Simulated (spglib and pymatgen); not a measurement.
```yaml
crystal:
  lattice:
    - [4.37614, 0.00000, 0.00000]
    - [0.00000, 4.37614, 0.00000]
    - [0.00000, 0.00000, 5.78548]
  atoms:
    - { symbol: Ba, position: [0.00000, 0.00000, 0.00000] }
    - { symbol: As, position: [0.50000, 0.50000, 0.72471] }
    - { symbol: As, position: [0.50000, 0.50000, 0.27529] }
    - { symbol: Pd, position: [0.50000, 0.00000, 0.50000] }
    - { symbol: Pd, position: [0.00000, 0.50000, 0.50000] }
```

Q: Give the reciprocal lattice vectors (with 2π) and the volume of the Brillouin zone.

A: rows in 1/Å:
```
1.4358  0.0000  0.0000
0.0000  1.4358  0.0000
0.0000  0.0000  1.0860
```

Zone volume 2.239 Å⁻³.

Q: How many irreducible k-points remain of a Γ-centred 10×10×8 mesh, with time reversal?

A: 105 of 800.

Coordinates from mp-8237 of the Materials Project (computed, not measured). By spglib and pymatgen, symprec 0.01 Å.
